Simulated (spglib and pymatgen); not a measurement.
Space group I4/mcm (No. 140); a = 8.1068 Å, b = 8.1068 Å, c = 13.0723 Å, α = 90.00°, β = 90.00°, γ = 90.00°

| atom | site | symmetry | x | y | z |
|---|---|---|---|---|---|
| Dy | 4c | 4/m.. | 0.0000 | 0.0000 | 0.0000 |
| Dy | 16l | ..m | 0.3457 | 0.1543 | 0.1395 |
| Bi | 4a | 422 | 0.0000 | 0.0000 | 0.2500 |
| Au | 8h | m.2m | 0.1380 | 0.3620 | 0.0000 |

Compute the powder pattern for Cu Kα radiation (λ = 1.54184 Å).

Simulated powder pattern, Cu Kα, λ = 1.54184 Å (kinematic, ideal powder, no thermal factors, no anomalous dispersion; the 30 strongest lines at most, above 1 %, up to 2θ = 90°):

```
2θ (°)  d (Å)  I/Imax (%)             hkl
------  -----  ----------  --------------
13.55   6.536         9.4           (002)
20.61   4.310         8.1           (112)
31.21   2.866          11           (220)
31.51   2.839          15           (114)
32.12   2.787         100           (213)
35.00   2.564          66           (310)
35.28   2.544          20           (204)
41.44   2.179         5.6           (006)
41.93   2.155         4.1           (224)
42.64   2.121          18           (215)
44.71   2.027         4.5           (400)
44.94   2.017         4.9           (314)
45.39   1.998         7.6           (323)
47.59   1.911         4.5           (330)
50.34   1.813         9.8           (420)
50.95   1.792         8.7           (413)
53.18   1.722         4.4           (404)
55.34   1.660         6.7     (316)+(217)
55.73   1.650         8.4           (334)
56.30   1.634         7.5           (008)
62.60   1.484         6.4           (406)
64.91   1.437         5.6     (336)+(327)
65.09   1.433         7.3           (440)
65.26   1.430         6.5           (514)
65.61   1.423          19           (523)
68.04   1.378          16     (318)+(435)
69.58   1.351         6.6           (600)
72.45   1.305         5.7           (525)
78.87   1.214         4.6           (428)
86.11   1.129         8.2  (2 1 11)+(712)
```

Structure: Materials Project mp-1181507, relaxed with DFT. (spglib and pymatgen; tolerance 0.01 Å.)
